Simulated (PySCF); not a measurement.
Gas-phase reaction: 4 (CH₃)₂SiH₂ + C₄H₂ = 4 vinylsilane + 2 C₂H₅

Energies from PySCF (xtb for GFN2), thermal terms from the rigid-rotor harmonic-oscillator model, ideal gas at 1 bar. S°(298 K) at PBE0/def2-TZVP differs from the NASA 1993 table for C₂H₅ (+9 J/mol/K); whether the harmonic model or the table's entry is off was not settled. † marks an energy on the PBE0/def2-TZVP geometry and frequencies; other levels use their own. 6-31G* has spherical d functions here. Open shells (unrestricted): C₂H₅ (multiplicity 2); the rest are closed-shell singlets. GFN2 has no spin-polarisation term. B3LYP is the form with VWN-RPA correlation. The harmonic model lacks anharmonicity and excited electronic states, which grow with temperature; levels with a mode under 35 cm⁻¹ are left out. Internal rotation in (CH₃)₂SiH₂, vinylsilane, C₂H₅ is treated as a harmonic vibration of one conformer, which makes the entropy rough.

ΔH° and ΔS° at 298 K: B3LYP/6-31G* 440 kJ, 220 J/K; B3LYP/def2-TZVP† 457 kJ, 223 J/K; GFN2-xTB 423 kJ, 224 J/K; HF/6-31G* 316 kJ, 219 J/K.

With the heat capacities included, give log10 K (1 bar) at 800, 1000, 1200, 1600, 2500 K from B3LYP/6-31G*, B3LYP/def2-TZVP†, GFN2-xTB, HF/6-31G*.


```tsv
T (K)	B3LYP/6-31G*	B3LYP/def2-TZVP†	GFN2-xTB	HF/6-31G*
800	-17.6	-18.6	-16.1	-9.5
1000	-12.0	-12.8	-10.6	-5.5
1200	-8.2	-9.0	-7.0	-2.9
1600	-3.6	-4.2	-2.5	0.4
2500	1.3	0.9	2.3	3.8
```
